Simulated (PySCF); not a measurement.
Gas-phase reaction: 2 HCl + 3 C₃H₈ → CH₂Cl₂ + 4 C₂H₆

Method: PySCF energies plus ideal-gas RRHO corrections (1 bar). Table values come from the NASA 1993 polynomials. † marks an energy on the PBE0/def2-TZVP geometry and frequencies; other levels use their own. MP2 freezes the core. All species are closed-shell singlets. MP2 isn't extrapolated to the basis-set limit.

MP2/def2-SVP† gives ΔH°(298 K) = 92.2 kJ.

Q: What does PBE/def2-SVP give, and where does the table lie?

A: PBE/def2-SVP: 58.7 kJ. Table: 67.9 kJ.
